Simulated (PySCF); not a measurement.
NaH, SMILES [NaH]. Geometry: PBE-D3(BJ)/def2-TZVPD.

Q: Give the equilibrium geometry at PBE-D3(BJ)/def2-TZVPD (PySCF confirms it by a frequency run) as a Z-matrix, and its point group. (The exact figures need the calculation; the answer reports its results.)

A: point group C∞v.
```
Na
H 1 1.8869
```
Charge 0, spin multiplicity 1.
